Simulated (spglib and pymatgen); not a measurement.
```
Rb2YAgCl6
1.0
    0.00000     5.38659     5.38659
    5.38659     0.00000     5.38659
    5.38659     5.38659     0.00000
Rb Y Ag Cl
2 1 1 6
Direct
  0.75000   0.75000   0.75000
  0.25000   0.25000   0.25000
  0.50000   0.50000   0.50000
  0.00000   0.00000   0.00000
  0.74495   0.25505   0.25505
  0.25505   0.74495   0.74495
  0.25505   0.74495   0.25505
  0.74495   0.25505   0.74495
  0.25505   0.25505   0.74495
  0.74495   0.74495   0.25505
```

### Question
Give the reciprocal lattice vectors (with 2π) and the volume of the Brillouin zone.

### Answer
rows in 1/Å:
```
-0.5832   0.5832   0.5832
 0.5832  -0.5832   0.5832
 0.5832   0.5832  -0.5832
```

Zone volume 0.7935 Å⁻³.

### Question
How many irreducible k-points remain of a Γ-centred 6×6×6 mesh, with time reversal?

### Answer
16 of 216.

### Question
Which high-symmetry points and path would a band plot use?

### Answer
This is not unique; one that fits is the path of Hinuma et al. (seekpath, lattice type cF2): Γ–X, X–U, K–Γ, Γ–L, L–W, W–X.

| point | k1 | k2 | k3 |
|---|---|---|---|
| Γ | 0.0000 | 0.0000 | 0.0000 |
| X | 0.5000 | 0.0000 | 0.5000 |
| U | 0.6250 | 0.2500 | 0.6250 |
| K | 0.3750 | 0.3750 | 0.7500 |
| L | 0.5000 | 0.5000 | 0.5000 |
| W | 0.5000 | 0.2500 | 0.7500 |

The structure is the DFT-relaxed one (GGA, GGA+U or r2SCAN) of Materials Project entry mp-1110800. Analysis: spglib and pymatgen, 0.01 Å.
